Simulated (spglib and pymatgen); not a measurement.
Space group P4/nmm, origin choice 1 (No. 129); a = b = 4.4312 Å, c = 10.9976 Å, α = β = γ = 90.00°

```csv
atom,site,symmetry,x,y,z
Ce,2c,4mm,0.5000,0.0000,0.2461
Sn,2c,4mm,0.0000,0.5000,0.1308
Sn,2b,-4m2,0.5000,0.5000,0.5000
Ir,2c,4mm,0.0000,0.5000,0.3658
Ir,2a,-4m2,0.0000,0.0000,0.0000
```

**Question.** Compute the powder pattern for Co Kα radiation (λ = 1.79026 Å).

**Answer.** Simulated powder pattern, Co Kα, λ = 1.79026 Å (kinematic, ideal powder, no thermal factors, no anomalous dispersion; the 30 strongest lines at most, above 1 %, up to 2θ = 90°):

| 2θ (°) | d (Å) | I/Imax (%) | hkl |
|---|---|---|---|
| 9.34 | 10.998 | 2.2 | (001) |
| 18.74 | 5.499 | 13 | (002) |
| 25.16 | 4.110 | 11 | (101) |
| 28.27 | 3.666 | 3.7 | (003) |
| 30.07 | 3.450 | 4.9 | (102) |
| 33.20 | 3.133 | 6.0 | (110) |
| 34.56 | 3.013 | 7.6 | (111) |
| 36.95 | 2.825 | 50 | (103) |
| 38.00 | 2.749 | 2.3 | (004) |
| 38.39 | 2.722 | 100 | (112) |
| 47.66 | 2.216 | 69 | (200) |
| 51.33 | 2.067 | 45 | (114) |
| 51.64 | 2.055 | 4.0 | (202) |
| 54.05 | 1.970 | 27 | (105) |
| 54.64 | 1.950 | 3.0 | (211) |
| 56.34 | 1.896 | 2.6 | (203) |
| 57.39 | 1.864 | 1.9 | (212) |
| 58.47 | 1.833 | 2.4 | (006) |
| 61.79 | 1.743 | 23 | (213) |
| 62.51 | 1.725 | 2.2 | (204) |
| 68.91 | 1.582 | 10 | (116) |
| 69.69 | 1.567 | 23 | (220) |
| 72.90 | 1.507 | 1.5 | (222) |
| 74.89 | 1.472 | 21 | (215) |
| 78.66 | 1.412 | 4.3 | (206) |
| 79.19 | 1.404 | 2.0 | (117) |
| 80.18 | 1.390 | 1.9 | (311) |
| 81.26 | 1.375 | 7.3 | (008) |
| 81.59 | 1.370 | 5.5 | (303) |
| 82.48 | 1.358 | 24 | (312) |

The structure is the DFT-relaxed one (GGA, GGA+U or r2SCAN) of Materials Project entry mp-21358. Analysis: spglib and pymatgen, 0.01 Å.
